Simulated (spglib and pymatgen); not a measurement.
# Dy2MgSi2 structure problem

A powder of Dy2MgSi2 is tetragonal.

Simulated powder pattern, Cu Kα, λ = 1.54184 Å (kinematic, ideal powder, no thermal factors, no anomalous dispersion; the 18 strongest lines at most, above 1 %, up to 2θ = 90°):

```csv
2θ (°),I/Imax (%)
17.52,9.0
21.13,34
24.88,24
27.87,46
32.86,46
35.24,100
39.83,18
43.02,17
52.04,17
52.73,19
54.38,9.4
57.43,27
59.00,16
60.06,11
70.33,16
71.74,8.2
73.81,12
89.97,8.0
```

### Question
What lattice and cell parameters give these lines?

### Answer
Centring P, a = 7.157 Å, b = 7.157 Å, c = 4.205 Å, α = 90.00°, β = 90.00°, γ = 90.00°. Lines: 17.52° (110), 21.13° (001), 24.88° (200), 27.87° (210), 32.86° (201), 35.24° (211), 39.83° (310), 43.02° (002), 52.04° (212), 52.73° (410), 54.38° (330), 57.43° (411), 59.00° (331), 60.06° (312), 70.33° (412), 71.74° (332), 73.81° (213), 89.97° (413). The structure behind the pattern has space group P4/mbm (No. 127); the lines alone need not fix it.

Coordinates from mp-570561 of the Materials Project (computed, not measured). (spglib and pymatgen; tolerance 0.01 Å.)
